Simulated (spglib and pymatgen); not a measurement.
This cell was written in a non-standard basis with a shifted origin.

```
CELL_PARAMETERS angstrom
     -4.74948     0.12113   -10.84935
      8.80808   -11.36937   -16.91268
      1.45769    -3.60057    10.08274
ATOMIC_POSITIONS crystal
  Cr 0.42583 0.82312 0.31538
  Cr 0.92583 0.32312 0.81538
  Cr 0.92543 0.82312 0.81498
  Cr 0.42543 0.32312 0.31498
  Ta 0.23433 0.26442 0.87098
  Ta 0.11693 0.38182 0.25938
  Ta 0.61693 0.88182 0.37098
  Ta 0.05583 0.94292 0.99928
  Ta 0.29543 0.70332 0.13108
  Ta 0.21313 0.78562 0.85598
  Ta 0.78693 0.71182 0.46398
  Ta 0.71313 0.28562 0.77438
  Ta 0.73433 0.76442 0.75938
  Ta 0.56433 0.93442 0.66638
  Ta 0.63813 0.36062 0.35598
  Ta 0.28693 0.21182 0.16638
  Ta 0.13813 0.86062 0.27438
  Ta 0.79543 0.20332 0.49928
  Ta 0.06433 0.43442 0.96398
  Ta 0.55583 0.44292 0.63108
  Te 0.37943 0.11932 0.95548
  Te 0.07663 0.92212 0.73498
  Te 0.48703 0.51172 0.39428
  Te 0.61143 0.88732 0.91928
  Te 0.27463 0.72412 0.39538
  Te 0.23983 0.25892 0.41928
  Te 0.57663 0.42212 0.89538
  Te 0.86423 0.13452 0.73608
  Te 0.11143 0.38732 0.71108
  Te 0.87943 0.61932 0.67488
  Te 0.36423 0.63452 0.89428
  Te 0.77463 0.22412 0.23498
  Te 0.47183 0.02692 0.45548
  Te 0.73983 0.75892 0.21108
  Te 0.97183 0.52692 0.17488
  Te 0.98703 0.01172 0.23608
```

Task: Find the space group, the conventional cell and the occupied Wyckoff positions.

Result: Orthorhombic, point group mmm, Pearson symbol oP36; the primitive cell holds 36 atoms. Sites, in one of the equivalent choices of origin:

Space group Pbam (No. 55); a = 10.8051 Å, b = 18.7777 Å, c = 4.8508 Å, α = β = γ = 90.00°

| atom | site | symmetry | x | y | z |
|---|---|---|---|---|---|
| Ta | 4h | ..m | 0.0659 | 0.1198 | 0.5000 |
| Ta | 4h | ..m | 0.2908 | 0.4625 | 0.5000 |
| Ta | 4g | ..m | 0.1942 | 0.0587 | 0.0000 |
| Ta | 4g | ..m | 0.3988 | 0.3887 | 0.0000 |
| Cr | 4e | ..2 | 0.0000 | 0.0000 | 0.2498 |
| Te | 4g | ..m | 0.1459 | 0.4358 | 0.0000 |
| Te | 4h | ..m | 0.3291 | 0.3114 | 0.5000 |
| Te | 4h | ..m | 0.3302 | 0.0990 | 0.5000 |
| Te | 4g | ..m | 0.1097 | 0.2038 | 0.0000 |

Structure: Materials Project mp-1197597, relaxed with DFT. (spglib and pymatgen; tolerance 0.01 Å.)
